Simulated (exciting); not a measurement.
Two BSE runs for the Mg K edge of BaMg2N2, space group P-3m1. Run A: exciting, all-electron LAPW+lo, LDA, exchange and screened direct term (singlet BSE), 4×4×2 shifted k points, 41 conduction bands, |G+q| up to 3 bohr⁻¹, full RPA screening with nempty = 68, Lorentzian half width 0.45 eV. Run B has a fault in its input.

Energy from the Kohn–Sham onset, core level to the lowest empty state found on the meshes used; one zero for both, scaled to A's maximum:

| E (eV) | A | B |
| --- | --- | --- |
| -5.0 | 0.02 | 0.00 |
| -4.5 | 0.02 | 0.00 |
| -4.0 | 0.02 | 0.00 |
| -3.5 | 0.02 | 0.00 |
| -3.0 | 0.03 | 0.00 |
| -2.5 | 0.03 | 0.00 |
| -2.0 | 0.04 | 0.00 |
| -1.5 | 0.05 | 0.01 |
| -1.0 | 0.08 | 0.01 |
| -0.5 | 0.16 | 0.03 |
| 0.0 | 0.21 | 0.04 |
| 0.5 | 0.24 | 0.04 |
| 1.0 | 0.27 | 0.03 |
| 1.5 | 0.39 | 0.01 |
| 2.0 | 0.66 | 0.01 |
| 2.5 | 0.73 | 0.00 |
| 3.0 | 0.67 | 0.00 |
| 3.5 | 0.78 | 0.00 |
| 4.0 | 0.82 | 0.00 |
| 4.5 | 0.81 | 0.00 |
| 5.0 | 0.85 | 0.00 |
| 5.5 | 0.81 | 0.00 |
| 6.0 | 0.99 | 0.00 |
| 6.5 | 0.96 | 0.00 |
| 7.0 | 0.92 | 0.00 |
| 7.5 | 0.80 | 0.00 |
| 8.0 | 0.77 | 0.00 |
| 8.5 | 0.76 | 0.00 |
| 9.0 | 0.79 | 0.00 |
| 9.5 | 0.84 | 0.00 |
| 10.0 | 0.81 | 0.00 |
| 10.5 | 0.75 | 0.00 |
| 11.0 | 0.79 | 0.00 |
| 11.5 | 0.78 | 0.00 |
| 12.0 | 0.84 | 0.00 |
| 12.5 | 0.73 | 0.00 |
| 13.0 | 0.66 | 0.00 |
| 13.5 | 0.59 | 0.00 |
| 14.0 | 0.57 | 0.00 |
| 14.5 | 0.51 | 0.00 |
| 15.0 | 0.47 | 0.00 |
| 15.5 | 0.48 | 0.00 |
| 16.0 | 0.49 | 0.00 |
| 16.5 | 0.49 | 0.00 |
| 17.0 | 0.49 | 0.00 |
| 17.5 | 0.55 | 0.00 |
| 18.0 | 0.57 | 0.00 |
| 18.5 | 0.50 | 0.00 |
| 19.0 | 0.43 | 0.00 |
| 19.5 | 0.43 | 0.00 |
| 20.0 | 0.45 | 0.00 |
| 20.5 | 0.44 | 0.00 |
| 21.0 | 0.38 | 0.00 |
| 21.5 | 0.32 | 0.00 |

What most likely went wrong in run B?

Far too few conduction bands in the BSE (conduction bands from 41 to 1). The spectrum differs from run A by 100 % r.m.s. The highest maximum lies at 0.4 eV (0.04), against 6.2 eV (1.00). The first bright state moves from -0.38 to -0.35 eV. Transitions to the missing bands are absent and can't mix into the lines that are left. Other settings could leave a like mark; this is the change that was made.

Wall times in the study that this comes from, which may hold more runs than are used here (exciting, LDA, LAPW, BaMg2N2, 5 atoms), all on 4 MPI ranks of Intel Xeon at 2.50GHz (Skylake/Cascade Lake), shared host:

| run | k-mesh | empty bands | runs | wall time |
| --- | --- | --- | --- | --- |
| SCF | 5×5×2 | – | 2 | 1.7 min each |
| core-level BSE | 4×4×2 | 41 | 1 | 28 min |
| core-level BSE, from stored matrix elements (altered settings) | 4×4×2 | 1 | 1 | 2.5 min |

Each time is that of one step. Some steps read the files of earlier runs, which need not all be listed here.

[Hosts, paths, dates, database ids (printed as entryN), source tags and the programs' standing remarks are cut or masked in the printed files.]
